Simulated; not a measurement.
Output of an unnamed-code run (abridged):

```
WARN dft: RAYON_NUM_THREADS=1 ignored (pool sized by the plan → 1); use --threads N
basis.fft_grid_basis auto: the FFT boxes are laid along the combinations [[1, 0, -1], [0, 1, -1], [0, 0, 1]] of the cell's own vectors, 4.323, 4.323 and 10.130 …
Pseudopotentials: kind: paw
Pseudopotential: Ba, paw, valence charge 10
Pseudopotential: Cu, paw, valence charge 19
Pseudopotential: Br, paw, valence charge 7
Pseudopotential: O, paw, valence charge 6
Crystal: 6 atoms, lattice volume = 158.887 Å³
Basis set: ecut = 420 eV, 3123 PW (Γ), FFT grids on a1−a3, a2−a3, a3, exchange–correlation on 60×60×144 points (8 copies of the dense FFT grid, shifted against one another)
Bands: 35, of which v1, the nominal top of the filled ones, is band 29 counted from 1 (28 counted from 0)
Symmetry: 6 space group operations
Space group: R3m (ITA 160), of the structure as read, at distance tolerance 5.4e-5 Å
k-points: 13 of 64 (time reversal used)
PAW frozen core: Ba, regenerated for the run's functional, and the local potential with it
PAW frozen core: Cu, regenerated for the run's functional, and the local potential with it
PAW frozen core: Br, regenerated for the run's functional, and the local potential with it
PAW frozen core: O, regenerated for the run's functional, and the local potential with it
Initial density: superposition of atomic densities (neutral atoms: chi_scale 0, normalization atom), corrected by the library's trained network
Initial wavefunctions: pseudopotential atomic-orbital guess
Eigensolver: davidson
Functional: x = pbesol(κ = 0.804, μ = 0.12345679012345678), c = pbesol(β = 0.046)
SCF iter   1: F=—  HF=-22179.479879 eV  |F-HF|=—  |Δ(HF+E_count)|=         —  Δρ=1.01e-2  dr2=1.37e-1  ethr=1.77e-3  ⟨swp⟩=5.0  Hψ=1834  notcnv=0  defer=45
all-band conjugate gradients solve this SCF's bands
preconditioner: auto → Resta (q_TF=auto, 2.306 Å⁻¹)
SCF iter   2: F=—  HF=-22179.461505 eV  |F-HF|=—  |Δ(HF+E_count)|=   1.84e-2  Δρ=6.67e-3  dr2=4.61e-2  ethr=2.37e-4  ⟨swp⟩=2.8  Hψ=974  notcnv=0  defer=51
SCF iter   3: F=—  HF=-22179.452523 eV  |F-HF|=—  |Δ(HF+E_count)|=   8.98e-3  Δρ=2.34e-3  dr2=6.09e-3  ethr=7.95e-5  ⟨swp⟩=2.3  Hψ=829  notcnv=0  defer=52
SCF iter   4: F=—  HF=-22179.451693 eV  |F-HF|=—  |Δ(HF+E_count)|=   8.31e-4  Δρ=6.75e-4  dr2=8.43e-4  ethr=1.05e-5  ⟨swp⟩=2.0  Hψ=727  notcnv=0  defer=51
SCF iter   5: F=—  HF=-22179.451914 eV  |F-HF|=—  |Δ(HF+E_count)|=   2.22e-4  Δρ=1.84e-4  dr2=4.90e-5  ethr=1.45e-6  ⟨swp⟩=2.1  Hψ=824  notcnv=0  defer=52
SCF iter   6: F=—  HF=-22179.451959 eV  |F-HF|=—  |Δ(HF+E_count)|=   4.48e-5  Δρ=9.32e-5  dr2=1.52e-5  ethr=8.45e-8  ⟨swp⟩=2.0  Hψ=724  notcnv=0  defer=43
SCF iter   7: F=—  HF=-22179.451958 eV  |F-HF|=—  |Δ(HF+E_count)|=   8.18e-7  Δρ=4.19e-5  dr2=3.08e-6  ethr=2.62e-8  ⟨swp⟩=2.1  Hψ=748  notcnv=0  defer=47
SCF iter   8: F=—  HF=-22179.451958 eV  |F-HF|=—  |Δ(HF+E_count)|=   1.64e-7  Δρ=1.28e-5  dr2=3.31e-7  ethr=5.31e-9  ⟨swp⟩=2.0  Hψ=738  notcnv=0  defer=51
SCF iter   9: F=-22179.451959 eV  HF=-22179.451959 eV  |F-HF|=1.94e-9  |Δ(HF+E_count)|=   2.81e-7  Δρ=4.90e-6  dr2=4.41e-8  ethr=1.72e-10  ⟨swp⟩=13.6  Hψ=2887  notcnv=0
SCF 1 converged in 9 iterations: F = -22179.451959 eV  dr2 = 4.41e-8
SCF converged after 9 iterations
Free energy (F): -22179.451959 eV
Harris-Foulkes:  -22179.451959 eV  (|F-HF|=1.94e-9)
Internal energy: -22179.451959 eV  (E = F + TS)
E sigma→0 (E₀):  -22179.451959 eV
Fermi energy:    6.149799 eV
--- Per-component energies (eV) ---
  E_band       = -680.547557
  E_kinetic    = 1118.413799
  E_local      = -9286.433110  (includes V_loc(G=0)·N_el)
  E_nonlocal   = 677.300419
  E_hartree    = 4047.065001
  E_xc         = -830.018747
  E_vxc        = -677.311464  (∫ρ·V_xc dr)
  E_paw        = -14414.786191  (= ΣΔE_a)
  E_vpaw       = -606.666340  (= ΣTr[D̂ρ^β])
  E_aug_tail   = 0.005006  (compensation charges beyond the density's cutoff)
  E_ewald      = -3491.670050
  E_core_change = 0.671915  (= ΣΔE_core)
  E_smearing   = -0.000000  (= −TS)
  E_closure    = 0.000000  (closes the sum)
  Σ components = -22179.451959   (vs F -22179.451959, Δ=0.00e0)
--- Forces (eV/Å), atoms counted from 1 ---
  atom   1  Ba     0.00000000     0.00000001    -0.34665047
  atom   2  Ba     0.00000000    -0.00000000     0.19346170
  atom   3  Cu     0.00000000    -0.00000000     0.06548496
  atom   4  Br     0.00000000    -0.00000000     0.04070821
  atom   5  O      0.00000000     0.00000000    -0.01030680
  atom   6  O      0.00000000    -0.00000000     0.05728249
  max |Σ_I F_I| component: 1.99e-5 eV/Å
--- Stress (GPa, compression-positive) ---
       -2.239572       0.000000       0.000000
        0.000000      -2.239572       0.000000
        0.000000       0.000000      -2.414358
  P = ⅓ Tr σ = -2.2978 GPa (-22.978 kbar)
  The stress holds the Pulay correction. Without it, at fixed plane waves, as pw.x and ABINIT print it: P = -2.4712 GPa
--- Band table (eV; the first three rows and the last of 13) ---
  k-point 0: bands = ["-104.7920", "-62.5484", "-62.2188", "-62.2188", "-20.3489", "-20.3321", "-10.6463", "-10.3702", "-9.0225", "-5.5448", "-5.3933", "-5.3567", "-5.3567", "-5.3458", "-5.3458", "1.7281", "2.5734", "2.9709", "2.9709", "3.2355", [...]
  k-point 1: bands = ["-104.7920", "-62.5484", "-62.2188", "-62.2188", "-20.3115", "-20.2940", "-10.8029", "-10.5434", "-8.9578", "-5.6830", "-5.5727", "-5.4520", "-5.4386", "-5.2318", "-5.1723", "1.7997", "2.4878", "2.8867", "3.0764", "3.1695", [...]
  k-point 2: bands = ["-104.7920", "-62.5484", "-62.2188", "-62.2188", "-20.2734", "-20.2551", "-10.9598", "-10.7156", "-8.8715", "-5.7011", "-5.6515", "-5.5432", "-5.5273", "-5.2847", "-5.0877", "1.7963", "2.3979", "2.8143", "3.0595", "3.2431", [...]
  k-point 12: bands = ["-104.7920", "-62.5484", "-62.2188", "-62.2188", "-20.3485", "-20.3325", "-10.6447", "-10.3722", "-9.0217", "-5.5750", "-5.3621", "-5.3569", "-5.3569", "-5.3456", "-5.3456", "1.6674", "2.7499", "2.8631", "2.8631", "3.4774", [...]
```

The structure:

```xyz
6
Lattice="2.1614 1.2479 9.8179 -2.1614 1.2479 9.8179 0.0000 -2.4958 9.8179" Properties=species:S:1:pos:R:3 pbc="T T T"
Ba     0.0000     0.0000     7.4590
Ba     0.0000     0.0000    22.0446
Cu     0.0000     0.0000    14.7268
Br     0.0000     0.0000     0.0000
O      0.0000     0.0000    16.5289
O      0.0000     0.0000    12.9248
```

### Question
What input produced this log?

### Answer
Other spellings and defaults could give the same log, and not every line can be read from it. The input that was run (DFT, PBEsol, plane waves, default PAW files made with PBE):

Input for the unnamed code:
```yaml
# Ba2CuBrO2
crystal:
  lattice:
    - [2.16142400, 1.24789800, 9.81788400]
    - [-2.16142400, 1.24789800, 9.81788400]
    - [0.00000000, -2.49579700, 9.81788400]
  atoms:
    - { symbol: Ba, position: [0.25324700, 0.25324700, 0.25324700] }
    - { symbol: Ba, position: [0.74845100, 0.74845100, 0.74845100] }
    - { symbol: Cu, position: [0.50000000, 0.50000000, 0.50000000] }
    - { symbol: Br, position: [0.00000000, 0.00000000, 0.00000000] }
    - { symbol: O, position: [0.56118200, 0.56118200, 0.56118200] }
    - { symbol: O, position: [0.43881800, 0.43881800, 0.43881800] }
basis:
  ecutwfc: 420.0
kpoints:
  mp_grid: { grid: [4, 4, 4] }
hamiltonian:
  xc: pbesol
  pseudopotentials: { kind: paw }
scf:
  occupations: { method: fixed }
output:
  forces: true
  eigenvalues: true
  stress: true
```

The starting cell comes from a database of computed structures (which also holds hypothetical and non-ambient phases and stackings), without a prior relaxation at this level. Its lattice was rescaled by up to half a per cent. One atom was moved a little off its site on purpose. The unnamed code's pressure includes its estimate of the finite-basis (Pulay) stress.

The unnamed code is a first-principles code.
